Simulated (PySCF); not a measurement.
C$_{4}$H$_{8}$NO, charge -1, singlet, geometry from GFN2-xTB (a state made from the parent by changing its charge) (in this run its highest filled SCF level lies above zero, so its values depend strongly on the basis, on diffuse functions most of all), atoms displaced at random by about 0.03 Å a coordinate; R2SCAN/6-31G, gradient in PySCF.

Input for PySCF:
```python
from pyscf import gto, scf, dft

mol = gto.Mole()
mol.atom = '''
    C     1.21425256    0.56671526    0.38219880
    C     0.84155277   -0.98734801    0.32103357
    O    -0.14183505   -1.21571349   -0.56667497
    C    -1.25774509   -0.49644957   -0.27827671
    C    -0.94925642    1.00209415    0.15208456
    N     0.33676031    1.39523883   -0.24260335
    H     1.44117804    0.71649914    1.53199012
    H     2.28452710    0.68598939   -0.09402233
    H     1.78073068   -1.57386304    0.02516253
    H     0.55965916   -1.28144723    1.36516837
    H    -1.82170388   -0.47553488   -1.25155615
    H    -1.92790051   -1.02108619    0.41510858
    H    -1.72491587    1.70066187   -0.29452253
    H    -1.17238897    1.00342702    1.28272593
'''
mol.basis = '6-31g'
mol.charge = -1
mol.verbose = 4
mol.build()

mf = dft.RKS(mol)
mf.xc = 'r2scan'
mf.conv_tol = 1e-11
mf.kernel()
g = mf.nuc_grad_method()
grad = g.kernel()
```

Write the output that PySCF gives for this input, abridged.


```
PySCF version 2.14.0

[INPUT] verbose = 4
[INPUT] num. atoms = 14
[INPUT] num. electrons = 48
[INPUT] charge = -1
[INPUT] spin (= nelec alpha-beta = 2S) = 0
[INPUT] symmetry False subgroup None
[INPUT] Mole.unit = angstrom
[INPUT] Symbol           X                Y                Z      unit          X                Y                Z       unit  Magmom
[...]
nuclear repulsion = 254.555865342851
number of shells = 46
number of NR pGTOs = 164
number of NR cGTOs = 70
basis = 6-31g
ecp = {}

******** <class 'pyscf.dft.rks.RKS'> ********
method = RKS
initial guess = minao
damping factor = 0
level_shift factor = 0
DIIS = <class 'pyscf.scf.diis.CDIIS'>
diis_start_cycle = 1
diis_space = 8
diis_damp = 0
SCF conv_tol = 1e-11
SCF conv_tol_grad = None
SCF max_cycles = 50
direct_scf = True
direct_scf_tol = 1e-13
XC library pyscf.dft.libxc version 7.1.2
    S. Lehtola, C. Steigemann, M. J. T. Oliveira, and M. A. L. Marques,  SoftwareX 7, 1–5 (2018)
XC functionals = r2scan
    J. W. Furness, A. D. Kaplan, J. Ning, J. P. Perdew, and J. Sun,  J. Phys. Chem. Lett. 11, 8208–8215 (2020)
    J. W. Furness, A. D. Kaplan, J. Ning, J. P. Perdew, and J. Sun,  J. Phys. Chem. Lett. 11, 9248–9248 (2020)
    J. W. Furness, A. D. Kaplan, J. Ning, J. P. Perdew, and J. Sun,  J. Phys. Chem. Lett. 11, 8208–8215 (2020)
    J. W. Furness, A. D. Kaplan, J. Ning, J. P. Perdew, and J. Sun,  J. Phys. Chem. Lett. 11, 9248–9248 (2020)
radial grids:
    Treutler-Ahlrichs [JCP 102, 346 (1995); DOI:10.1063/1.469408] (M4) radial grids

becke partition: Becke, JCP 88, 2547 (1988); DOI:10.1063/1.454033
pruning grids: <function nwchem_prune>
grids dens level: 3
symmetrized grids: False
atomic radii adjust function: <function treutler_atomic_radii_adjust>
small_rho_cutoff = 0
Set gradient conv threshold to 3.16228e-06
Initial guess from minao.
tot grids = 162920
init E= -287.514846579647
[...]
cycle= 1 E= -286.660139173244  delta_E= 0.855  |g|= 0.837  |ddm|= 3.59
[...]
cycle= 2 E= -285.554447531482  delta_E= 1.11  |g|= 2.09  |ddm|= 9.67
[...]
cycle= 3 E= -286.814658954906  delta_E= -1.26  |g|= 0.342  |ddm|= 8.93
[...]
cycle= 4 E= -286.838348355722  delta_E= -0.0237  |g|= 0.156  |ddm|= 0.866
[...]
cycle= 5 E= -286.843399106798  delta_E= -0.00505  |g|= 0.028  |ddm|= 0.202
[...]
cycle= 6 E= -286.843557980541  delta_E= -0.000159  |g|= 0.0122  |ddm|= 0.0479
[...]
cycle= 7 E= -286.843601578345  delta_E= -4.36e-05  |g|= 0.00113  |ddm|= 0.0244
[...]
cycle= 8 E= -286.843601918065  delta_E= -3.4e-07  |g|= 0.000338  |ddm|= 0.00306
[...]
cycle= 9 E= -286.843601958898  delta_E= -4.08e-08  |g|= 7.84e-05  |ddm|= 0.00101
[...]
cycle= 10 E= -286.843601960185  delta_E= -1.29e-09  |g|= 3.73e-05  |ddm|= 0.000141
[...]
cycle= 11 E= -286.843601960579  delta_E= -3.94e-10  |g|= 3.11e-06  |ddm|= 6.22e-05
[...]
cycle= 12 E= -286.84360196058  delta_E= -1.36e-12  |g|= 1.7e-06  |ddm|= 6.5e-06
[...]
Extra cycle  E= -286.843601960577  delta_E= 3.3e-12  |g|= 2.64e-06  |ddm|= 6.76e-06
converged SCF energy = -286.843601960577

******** <class 'pyscf.grad.rks.Gradients'> for <class 'pyscf.dft.rks.RKS'> ********
unit = Eh/Bohr
grid_response = False
--------------- RKS gradients ---------------
         x                y                z
0 C    -0.0787788233     0.0263823476    -0.0115054090
1 C    -0.0828043557    -0.0078560687    -0.0495758210
2 O    -0.0056095554     0.0482165474     0.0532973525
3 C     0.0713005003    -0.0448018660     0.0312721870
4 C     0.0360582942    -0.0004959781    -0.0055438096
5 N     0.0148354844    -0.0323963573     0.0217624628
6 H     0.0061968928    -0.0029063054     0.0059753716
7 H     0.0251030925     0.0028670735    -0.0120258532
8 H     0.0237510796    -0.0074633014    -0.0059136453
9 H     0.0012226567     0.0059192141     0.0035565812
10 H    -0.0032499183    -0.0016440594    -0.0102289443
11 H     0.0025840890     0.0048471480    -0.0149886721
12 H    -0.0069959911     0.0137889407    -0.0053062576
13 H    -0.0038137627    -0.0039850445    -0.0006904340
----------------------------------------------
```
